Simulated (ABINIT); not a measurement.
## Input and output of a self-consistent single point for MgSe (Fm-3m, 2 atoms in the cell) (ABINIT)

Method of the run: PBE, norm-conserving pseudopotentials (PseudoDojo nc-sr-05 PBE standard) (plane waves; ABINIT).

Input as run:

```
# MgSe, PseudoDojo nc-sr-05 PBE standard
pp_dirpath "./"
pseudos "Mg.upf, Se.upf"
acell 3*1.0
rprim
         0.0000000000    5.1589523202    5.1589523202
         5.1589523202    0.0000000000    5.1589523202
         5.1589523202    5.1589523202   -0.0000000000
natom 2
ntypat 2
znucl 12 34
typat 1 2
xred
         0.0000000000    0.0000000000    0.0000000000
         0.5000000000    0.5000000000    0.5000000000
ecut 1170 eV
occopt 3
tsmear 0.00036749
nband 18
kptopt 1
ngkpt 8 8 8
nshiftk 1
shiftk 0 0 0
nstep 80
toldfe 1.0e-09
prtwf 0
prtden 0
prtvol 1
enunit 2
```

Output (repeated stretches shortened):

```
 Symmetries : space group Fm -3 m (#225); Bravais cF (face-center cubic)

 -outvars: echo values of preprocessed input variables --------
            acell      1.0000000000E+00  1.0000000000E+00  1.0000000000E+00 Bohr
             ecut      4.29967107E+01 Hartree
           enunit           2
              ixc     -101130
         kptrlatt        8    0    0      0    8    0      0    0    8
          kptrlen      5.83668827E+01
            natom           2
            nband          18
            ngfft          45      45      45
             nkpt          29
            nstep          80
             nsym          48
           ntypat           2
           occopt           3
            rprim      0.0000000000E+00  5.1589523202E+00  5.1589523202E+00
                       5.1589523202E+00  0.0000000000E+00  5.1589523202E+00
                       5.1589523202E+00  5.1589523202E+00 -0.0000000000E+00
          spgroup         225
           toldfe      1.00000000E-09 Hartree
           tsmear      3.67490000E-04 Hartree
            typat      1  2
             xred      0.0000000000E+00  0.0000000000E+00  0.0000000000E+00
                       5.0000000000E-01  5.0000000000E-01  5.0000000000E-01
            znucl       12.00000   34.00000

== DATASET  1 ==================================================================

 Real(R)+Recip(G) space primitive vectors, cartesian coordinates (Bohr,Bohr^-1):
 R(1)=  0.0000000  5.1589523  5.1589523  G(1)= -0.0969189  0.0969189  0.0969189
 R(2)=  5.1589523  0.0000000  5.1589523  G(2)=  0.0969189 -0.0969189  0.0969189
 R(3)=  5.1589523  5.1589523  0.0000000  G(3)=  0.0969189  0.0969189 -0.0969189
 Unit cell volume ucvol=  2.7460886E+02 bohr^3
 Angles (23,13,12)=  6.00000000E+01  6.00000000E+01  6.00000000E+01 degrees

 getcut: wavevector=  0.0000  0.0000  0.0000  ngfft=  45  45  45
         ecut(hartree)=     42.997   => boxcut(ratio)=   2.04312

12 -101130 1 -1 1510                          pspcod,pspxc,lmax,lloc,mmax
     nproj     2     2     0

12 -101130 2 -1 1214                          pspcod,pspxc,lmax,lloc,mmax
     nproj     2     2     2

   1.00780613E+03                                ecore*ucvol(ha*bohr**3)

_setup2: Arith. and geom. avg. npw (full set) are    3697.916    3697.905

--- !BeginCycle
solver: {iscf: 7, nstep: 80, nline: 4, wfoptalg: 0, }
tolerances: {toldfe: 1.00E-09, }
...

     iter   Etot(hartree)      deltaE(h)  residm     vres2
 ETOT  1  -180.48889870542    -1.805E+02 1.633E+00 1.131E+02
 ETOT  2  -180.72271117065    -2.338E-01 6.210E-02 4.277E+00
 ETOT  3  -180.72315097120    -4.398E-04 1.768E-03 2.074E-01
 ETOT  4  -180.72316889350    -1.792E-05 7.824E-04 2.277E-02
 ETOT  5  -180.72317030482    -1.411E-06 1.199E-04 6.001E-04
 ETOT  6  -180.72317036727    -6.245E-08 5.489E-05 2.075E-05
 ETOT  7  -180.72317036968    -2.417E-09 2.896E-05 4.377E-07
 ETOT  8  -180.72317036971    -2.609E-11 1.149E-05 2.023E-09
 ETOT  9  -180.72317036973    -1.805E-11 6.935E-06 2.529E-10

 At SCF step    9, etot is converged :
  for the second time, diff in etot=  1.805E-11 < toldfe=  1.000E-09

 Cartesian components of stress tensor (hartree/bohr^3)
  sigma(1 1)= -5.92451107E-05  sigma(3 2)=  0.00000000E+00
  sigma(2 2)= -5.92451107E-05  sigma(3 1)=  0.00000000E+00
  sigma(3 3)= -5.92451107E-05  sigma(2 1)=  0.00000000E+00

 ----iterations are completed or convergence reached----

 reduced coordinates (array xred) for    2 atoms
       0.000000000000      0.000000000000      0.000000000000
       0.500000000000      0.500000000000      0.500000000000
 cartesian forces (eV/Angstrom) at end:
    1     -0.00000000000000    -0.00000000000000    -0.00000000000000
    2     -0.00000000000000    -0.00000000000000    -0.00000000000000
 frms,max,avg= 0.0000000E+00 0.0000000E+00   0.000E+00  0.000E+00  0.000E+00 e/A
 length scales=  1.000000000000  1.000000000000  1.000000000000 bohr
              =  0.529177208590  0.529177208590  0.529177208590 angstroms
 Fermi (or HOMO) energy (hartree) =   0.18527   Average Vxc (hartree)=  -0.36892
 Eigenvalues (hartree) for nkpt=  29  k points:
 kpt#   1, nband= 18, wtk=  0.00195, kpt=  0.0000  0.0000  0.0000 (reduced coord)
  -2.61787   -1.54761   -1.54761   -1.54732   -1.54732   -1.54732   -1.39606   -1.39606
  -1.39606   -0.32165    0.15308    0.15308    0.15308    0.24733    0.42706    0.42706
   0.42706    0.52203
      occupation numbers for kpt#   1
   2.00000    2.00000    2.00000    2.00000    2.00000    2.00000    2.00000    2.00000
   2.00000    2.00000    2.00000    2.00000    2.00000    0.00000    0.00000    0.00000
   0.00000    0.00000
 prteigrs : prtvol=0 or 1, do not print more k-points.

 Fermi (or HOMO) energy (eV) =   5.04132   Average Vxc (eV)= -10.03894
 Eigenvalues (   eV  ) for nkpt=  29  k points:
 kpt#   1, nband= 18, wtk=  0.00195, kpt=  0.0000  0.0000  0.0000 (reduced coord)
 -71.23588  -42.11255  -42.11255  -42.10485  -42.10485  -42.10485  -37.98884  -37.98884
 -37.98884   -8.75260    4.16560    4.16560    4.16560    6.73032   11.62086   11.62086
  11.62086   14.20514
 prteigrs : prtvol=0 or 1, do not print more k-points.

--- !EnergyTerms
comment             : Components of total free energy in Hartree
kinetic             :  1.12336243261825E+02
hartree             :  5.43538159013779E+01
xc                  : -3.22029961263246E+01
Ewald energy        : -9.59945594854277E+01
psp_core            :  3.66996953328596E+00
local_psp           : -1.51808366746950E+02
non_local_psp       : -7.10772767075130E+01
internal            : -1.80723170369727E+02
'-kT*entropy'       :  4.07674090354186E-16
total_energy        : -1.80723170369727E+02
total_energy_eV     : -4.91772756132681E+03
band_energy         : -2.92261316584985E+01
...

-Cartesian components of stress tensor (GPa)         [Pressure=  1.7431E+00 GPa]
- sigma(1 1)= -1.74305104E+00  sigma(3 2)=  0.00000000E+00
- sigma(2 2)= -1.74305104E+00  sigma(3 1)=  0.00000000E+00
- sigma(3 3)= -1.74305104E+00  sigma(2 1)=  0.00000000E+00

 Calculation completed.
```

The run converged in 9 iterations.

The starting cell has typed, rounded lattice constants, without a prior relaxation at this level.

Cost on one core of a shared machine: roughly 40 s.
